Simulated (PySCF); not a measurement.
Gas-phase reaction: 2 AlCl2NH2 + N2 = 2 AlCl2 + 4 NH

Computed with PySCF (xtb for GFN2) and rigid-rotor harmonic-oscillator thermochemistry at 1 bar. † marks an energy on the PBE0/def2-TZVP geometry and frequencies; other levels use their own. CCSD(T) freezes the core. 6-31G* has spherical d functions here. Open shells (unrestricted): AlCl2 (multiplicity 2), NH (multiplicity 3); the rest are closed-shell singlets. GFN2 has no spin-polarisation term. AlCl2NH2: computed as isolated molecules; such fragments, hydroxides, amides, oligomers or adducts are transient or little studied in the gas. CCSD(T) isn't extrapolated to the basis-set limit; its ΔH°(298 K) is 1847.2 kJ in def2-SVP and 1902.8 kJ in def2-TZVPP. The harmonic model lacks anharmonicity and excited electronic states, which grow with temperature; levels with a mode under 35 cm⁻¹ are left out.

ΔH° and ΔS° at 298 K: CCSD(T)/def2-SVP† 1847 kJ, 467 J/K; CCSD(T)/def2-TZVPP† 1903 kJ, 467 J/K; GFN2-xTB 2539 kJ, 461 J/K; HF/6-31G* 1182 kJ, 471 J/K; PBE/def2-SVP 1958 kJ, 465 J/K.

### Question
With the heat capacities included, give log10 K (1 bar) at 500, 800, 1400, 1600, 1800 K from CCSD(T)/def2-SVP†, CCSD(T)/def2-TZVPP†, GFN2-xTB, HF/6-31G*, PBE/def2-SVP.

### Answer
```tsv
T (K)	CCSD(T)/def2-SVP†	CCSD(T)/def2-TZVPP†	GFN2-xTB	HF/6-31G*	PBE/def2-SVP
500	-168.5	-174.3	-241.1	-98.7	-180.2
800	-96.1	-99.8	-141.7	-52.4	-103.5
1400	-44.6	-46.7	-70.9	-19.4	-48.9
1600	-36.1	-37.9	-59.1	-14.0	-39.9
1800	-29.5	-31.1	-50.0	-9.8	-32.8
```
